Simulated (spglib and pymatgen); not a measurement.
Space group I4/mmm (No. 139); a = b = 8.873 Å, c = 5.005 Å, α = β = γ = 90.00°

```json
[
 {"atom": "La", "site": "2a", "symmetry": "4/mmm", "x": "0.0000", "y": "0.0000", "z": "0.0000"},
 {"atom": "Al", "site": "8j", "symmetry": "m2m.", "x": "0.0000", "y": "0.2287", "z": "0.5000"},
 {"atom": "Al", "site": "8i", "symmetry": "m2m.", "x": "0.0000", "y": "0.3458", "z": "0.0000"},
 {"atom": "Fe", "site": "8f", "symmetry": "..2/m", "x": "0.2500", "y": "0.2500", "z": "0.2500"}
]
```

All Al atoms are moved by 0.15 Å along [010], the rest is kept.

Question: Give the symmetry of the changed crystal and its independent sites.

Answer: Orthorhombic, point group mm2 (order 4, from 16), Pearson symbol oI26. (No energy is implied.) Sites in one of the equivalent settings:

Space group Imm2 (No. 44); a = 5.0055 Å, b = c = 8.8730 Å, α = β = γ = 90.00°

```tsv
atom	site	symmetry	x	y	z
La	2a	mm2	0.0000	0.0000	0.0000
Al	4d	m..	0.0000	0.2713	0.4831
Al	2b	mm2	0.0000	0.5000	0.2544
Al	2b	mm2	0.5000	0.0000	0.2118
Al	4d	m..	0.5000	0.1542	0.4831
Al	2a	mm2	0.0000	0.0000	0.6373
Al	2a	mm2	0.0000	0.0000	0.3289
Fe	8e	1	0.2500	0.2500	0.2500
```

The structure is the DFT-relaxed one (GGA, GGA+U or r2SCAN) of Materials Project entry mp-977054. Worked out with spglib and pymatgen to 0.01 Å.
